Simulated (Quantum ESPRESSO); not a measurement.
```
CELL_PARAMETERS angstrom
      0.00000     6.41575     6.41575
      6.41575     0.00000     6.41575
      6.41575     6.41575     0.00000
ATOMIC_POSITIONS crystal
  K  0.50000 0.50000 0.50000
  Cs 0.75000 0.75000 0.75000
  Cs 0.25000 0.25000 0.25000
  Sb 0.00000 0.00000 0.00000
  I  0.76391 0.23609 0.23609
  I  0.23609 0.76391 0.76391
  I  0.23609 0.76391 0.23609
  I  0.76391 0.23609 0.76391
  I  0.23609 0.23609 0.76391
  I  0.76391 0.76391 0.23609
```
The geometry is a computed Materials Project entry, not a measured one. It is Cs2KSbI6 in Fm-3m; whether this form has been observed was not checked. Stability against distortions was not tested.

A lattice sum over point charges, one formal value an element (Cs +1, K +1, Sb +3, I -1), with no Sternheimer factor, costs far less than a self-consistent run. Taken along the main axis of each site's self-consistent tensor, it gives:

```csv
site,"V along that axis, point charges (a.u.)"
"I (atoms 5, 6, 7, 8, 9, 10)",0.028
```

Q: How do the values of PBE PAW (JTH datasets; density from pw.x of a modified build of Quantum ESPRESSO, gradients reconstructed from it by a script) compare?

A: 
```json
[
 {"site": "I", "Vzz, PAW (a.u.)": "3.982", "PAW over point charges": "140"}
]
```
  Cores are frozen. I had no test against all-electron runs. Spin–orbit coupling is left out, a limit on I.
